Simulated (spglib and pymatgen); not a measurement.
Eu₂H₄Pd: a form to analyse

Space group Pnma (No. 62); a = 7.4763 Å, b = 5.4019 Å, c = 9.5258 Å, α = β = γ = 90.00°

| atom | site | symmetry | x | y | z |
|---|---|---|---|---|---|
| Eu | 4c | .m. | 0.1510 | 0.2500 | 0.4080 |
| Eu | 4c | .m. | 0.0112 | 0.7500 | 0.1693 |
| H | 8d | 1 | 0.1727 | 0.0217 | 0.6605 |
| H | 4c | .m. | 0.0016 | 0.2500 | 0.1020 |
| H | 4c | .m. | 0.1774 | 0.7500 | 0.4048 |
| Pd | 4c | .m. | 0.2396 | 0.2500 | 0.0843 |

Question: Which reflections appear in the electron diffraction pattern down [001]?

Answer: one of each Friedel pair, out to 0.82 1/Å (kinematic intensities, thin crystal, no double diffraction; above 0.5 % of the strongest):

```json
[
 {"hkl": "210", "g (1/Å)": "0.325", "d (Å)": "3.074", "I (%)": "12"},
 {"hkl": "2 -1 0", "g (1/Å)": "0.325", "d (Å)": "3.074", "I (%)": "12"},
 {"hkl": "020", "g (1/Å)": "0.370", "d (Å)": "2.701", "I (%)": "100"},
 {"hkl": "400", "g (1/Å)": "0.535", "d (Å)": "1.869", "I (%)": "6.4"},
 {"hkl": "410", "g (1/Å)": "0.566", "d (Å)": "1.766", "I (%)": "7.3"},
 {"hkl": "4 -1 0", "g (1/Å)": "0.566", "d (Å)": "1.766", "I (%)": "7.3"},
 {"hkl": "230", "g (1/Å)": "0.616", "d (Å)": "1.622", "I (%)": "4.0"},
 {"hkl": "2 -3 0", "g (1/Å)": "0.616", "d (Å)": "1.622", "I (%)": "4.0"},
 {"hkl": "420", "g (1/Å)": "0.651", "d (Å)": "1.537", "I (%)": "5.1"},
 {"hkl": "4 -2 0", "g (1/Å)": "0.651", "d (Å)": "1.537", "I (%)": "5.1"},
 {"hkl": "040", "g (1/Å)": "0.740", "d (Å)": "1.350", "I (%)": "33"},
 {"hkl": "430", "g (1/Å)": "0.771", "d (Å)": "1.297", "I (%)": "3.7"},
 {"hkl": "4 -3 0", "g (1/Å)": "0.771", "d (Å)": "1.297", "I (%)": "3.7"},
 {"hkl": "600", "g (1/Å)": "0.803", "d (Å)": "1.246", "I (%)": "4.2"},
 {"hkl": "610", "g (1/Å)": "0.824", "d (Å)": "1.214", "I (%)": "1.4"},
 {"hkl": "6 -1 0", "g (1/Å)": "0.824", "d (Å)": "1.214", "I (%)": "1.4"}
]
```

The structure is the DFT-relaxed one (GGA, GGA+U or r2SCAN) of Materials Project entry mp-643930. (spglib and pymatgen; tolerance 0.01 Å.)
